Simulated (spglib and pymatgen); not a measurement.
```
CELL_PARAMETERS angstrom
      6.60902     0.00000     0.00000
      0.00000     3.51661     0.00000
      0.00000     0.00000     7.89666
ATOMIC_POSITIONS crystal
  Zr 0.04053 0.25000 0.83064
  Zr 0.95947 0.75000 0.16936
  Zr 0.45947 0.75000 0.33064
  Zr 0.54053 0.25000 0.66936
  V  0.37182 0.75000 0.94290
  V  0.62818 0.25000 0.05710
  V  0.12818 0.25000 0.44290
  V  0.87182 0.75000 0.55710
  P  0.76097 0.25000 0.36344
  P  0.23903 0.75000 0.63656
  P  0.73903 0.75000 0.86344
  P  0.26097 0.25000 0.13656
```

**Question.** Give the reciprocal lattice vectors (with 2π) and the volume of the Brillouin zone.

**Answer.** rows in 1/Å:
```
0.9507  0.0000  0.0000
0.0000  1.7867  0.0000
0.0000  0.0000  0.7957
```

Zone volume 1.352 Å⁻³.

**Question.** How many irreducible k-points remain of a Γ-centred 4×6×4 mesh, with time reversal?

**Answer.** 36 of 96.

Structure: Materials Project mp-22302, relaxed with DFT. Worked out with spglib and pymatgen to 0.01 Å.
